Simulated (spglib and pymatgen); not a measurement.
**Ce$_{3}$Ga in P6₃/mmc**

Space group P6₃/mmc (No. 194); a = b = 6.742 Å, c = 5.082 Å, α = β = 90.00°, γ = 120.00°

| atom | site | symmetry | x | y | z |
|---|---|---|---|---|---|
| Ce | 6h | mm2 | 0.1798 | 0.3596 | 0.2500 |
| Ga | 2d | -6m2 | 0.6667 | 0.3333 | 0.2500 |

**Question.** How many optical modes are there at Γ, of which symmetry, and which show in IR and Raman spectra?

**Answer.** Point group 6/mmm, 8 atoms in the primitive cell, 24 modes. Γ = A1g + A2g + 2B1g + E1g + 3E2g + 2A2u + B1u + B2u + 3E1u + E2u. Acoustic: A2u + E1u. IR active: A2u + 2E1u. Raman active: A1g + E1g + 3E2g. Silent: A2g + 2B1g + B1u + B2u + E2u. (Labels as in phonopy's character tables, standard setting.)

Structure: Materials Project mp-1183742, relaxed with DFT. Analysis: spglib and pymatgen, 0.01 Å.
